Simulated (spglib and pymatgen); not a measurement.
Space group Imm2 (No. 44); a = 3.1395 Å, b = 10.1137 Å, c = 5.4553 Å, α = β = γ = 90.00°

```csv
atom,site,symmetry,x,y,z
Li,2b,mm2,0.5000,0.0000,0.1684
Mg,2a,mm2,0.0000,0.0000,0.6645
Mg,4d,m..,0.0000,0.2491,0.0002
```

Q: Which reflections appear in the electron diffraction pattern down [112]?

A: one of each Friedel pair, out to 0.94 1/Å (kinematic intensities, thin crystal, no double diffraction; above 0.5 % of the strongest):

| hkl | g (1/Å) | d (Å) | I (%) |
|---|---|---|---|
| 1 -1 0 | 0.334 | 2.998 | 29 |
| 0 4 -2 | 0.539 | 1.854 | 86 |
| 1 3 -2 | 0.569 | 1.757 | 11 |
| 2 -2 0 | 0.667 | 1.499 | 7.7 |
| 1 -5 2 | 0.693 | 1.443 | 6.7 |
| 2 2 -2 | 0.761 | 1.314 | 100 |
| 2 -6 2 | 0.945 | 1.059 | 59 |

The structure is the DFT-relaxed one (GGA, GGA+U or r2SCAN) of Materials Project entry mp-1094596. Analysis: spglib and pymatgen, 0.01 Å.
